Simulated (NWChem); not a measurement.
```csv
,SMILES,formula,geometry optimised at
A,C=C(C)F,C3H5F,PBE-D3(BJ)/def2-SVP
B,[OH][Pb][Br],"PbHOBr, singlet",PBE0/def2-SVP
C,C=[CH][AlH][CH]=C,C4H7Al,PBE0/def2-SVP
D,C=[CH][GeH2][OH],C2H6GeO,PBE0/def2-SVP
```

Problem. Rank by lowest singlet excitation energy, lowest first, as NWChem gives it at B3LYP/def2-SVP, full TDDFT; def2 core potentials past Kr. Flexible species stand in one conformer each, which need not be the lowest.

Solution. B (3.37 eV), C (4.73 eV), D (5.88 eV), A (7.56 eV)
